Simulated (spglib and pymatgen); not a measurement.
```
Rb3Lu(PO4)2
1.0
    5.61421     0.00000     0.00000
   -2.80710     4.86205     0.00000
    0.00000     0.00000     8.05688
Rb Lu P O
3 1 2 8
Direct
  0.00000   0.00000   0.50000
  0.33333   0.66667   0.25546
  0.66667   0.33333   0.74454
  0.00000   0.00000   0.00000
  0.33333   0.66667   0.77989
  0.66667   0.33333   0.22011
  0.63270   0.81635   0.84541
  0.36730   0.18365   0.15459
  0.18365   0.81635   0.84541
  0.81635   0.18365   0.15459
  0.18365   0.36730   0.84541
  0.81635   0.63270   0.15459
  0.33333   0.66667   0.59205
  0.66667   0.33333   0.40795
```

Problem. Compute the reciprocal basis b1, b2, b3 (a_i·b_j = 2π δ_ij).

Solution. rows in 1/Å:
```
1.1192  0.6461  0.0000
0.0000  1.2923  0.0000
0.0000  0.0000  0.7799
```

Zone volume 1.128 Å⁻³.

Problem. How many irreducible k-points remain of a Γ-centred 6×6×4 mesh, with time reversal?

Solution. 24 of 144.

Structure: Materials Project mp-1103735, relaxed with DFT. (spglib and pymatgen; tolerance 0.01 Å.)
